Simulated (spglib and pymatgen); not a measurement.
A powder of KBaPrWO₆ is cubic.

Simulated powder pattern, Ag Kα, λ = 0.560885 Å (kinematic, ideal powder, no thermal factors, no anomalous dispersion; the 18 strongest lines at most, above 1 %, up to 2θ = 30°):

| 2θ (°) | I/Imax (%) |
|---|---|
| 6.43 | 11 |
| 7.43 | 18 |
| 10.51 | 100 |
| 12.33 | 6.1 |
| 14.88 | 33 |
| 16.23 | 2.7 |
| 16.65 | 9.4 |
| 18.25 | 47 |
| 19.37 | 3.2 |
| 21.11 | 23 |
| 22.09 | 3.1 |
| 22.40 | 5.0 |
| 23.63 | 23 |
| 25.93 | 7.8 |
| 26.74 | 1.9 |
| 27.00 | 2.5 |
| 28.04 | 27 |
| 28.80 | 1.9 |

Q: What lattice and cell parameters give these lines?

A: With 1/d² = (h² + k² + l²)/a², the values of sin²θ stand in the ratios 3 : 4 : 8 : 11 : 16 : 19 : 20 : 24 : 27 : 32 : 35 : 36 : 40 : 48 : 51 : 52 : 56 : 59. Centring F, a = b = c = 8.661 Å, α = β = γ = 90.00°. Lines: 6.43° (111), 7.43° (200), 10.51° (220), 12.33° (311), 14.88° (400), 16.23° (331), 16.65° (420), 18.25° (422), 19.37° (511)+(333), 21.11° (440), 22.09° (531), 22.40° (442)+(600), 23.63° (620), 25.93° (444), 26.74° (551)+(711), 27.00° (640), 28.04° (642), 28.80° (731)+(553). The structure behind the pattern has space group F-43m (No. 216); the lines alone need not fix it.

The structure is the DFT-relaxed one (GGA, GGA+U or r2SCAN) of Materials Project entry mp-1523149. (spglib and pymatgen; tolerance 0.01 Å.)
